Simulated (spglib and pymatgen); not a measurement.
Total pair distribution g(r) of the ideal crystal, all pairs weighted alike, broadened by a Gaussian of σ = 0.08 Å:

(r (Å), g(r)): (2.4, 0.00); (2.5, 0.01); (2.6, 0.20); (2.7, 1.43); (2.8, 3.31); (2.9, 2.38); (3.0, 0.47); (3.1, 0.05); (3.2, 0.38); (3.3, 1.07); (3.4, 1.86); (3.5, 4.35); (3.6, 4.38); (3.7, 1.57); (3.8, 0.77); (3.9, 0.43); (4.0, 0.46); (4.1, 0.60); (4.2, 0.27); (4.3, 0.28); (4.4, 0.19); (4.5, 0.19); (4.6, 0.25); (4.7, 0.28); (4.8, 0.61); (4.9, 0.70); (5.0, 1.00); (5.1, 1.40); (5.2, 1.78); (5.3, 1.45); (5.4, 0.85); (5.5, 0.56); (5.6, 0.58); (5.7, 1.35); (5.8, 1.86); (5.9, 1.19); (6.0, 1.02)

Q: To which candidate does the pair distribution belong?
A. Tm3Pt4, R-3, hexagonal axes (No. 148), a = b = 12.9596 Å, c = 5.6546 Å, α = β = 90.00°, γ = 120.00°
B. Tm3Pt, Pnma (No. 62), a = 6.9350 Å, b = 9.4292 Å, c = 6.3700 Å, α = β = γ = 90.00°
C. TmIr, Pm-3m (No. 221), a = b = c = 3.3566 Å, α = β = γ = 90.00°
D. TmPt, Pnma (No. 62), a = 6.8475 Å, b = 4.4797 Å, c = 5.4663 Å, α = β = γ = 90.00°

A: B, Tm3Pt, Pnma (No. 62), a = 6.9350 Å, b = 9.4292 Å, c = 6.3700 Å, α = β = γ = 90.00°

Other candidates: Tm3Pt4, DFT-relaxed, Materials Project mp-1105001; TmIr, DFT-relaxed, Materials Project mp-11483; TmPt, DFT-relaxed, Materials Project mp-1025409.

The structure is the DFT-relaxed one (GGA, GGA+U or r2SCAN) of Materials Project entry mp-1189442. (spglib and pymatgen; tolerance 0.01 Å.)
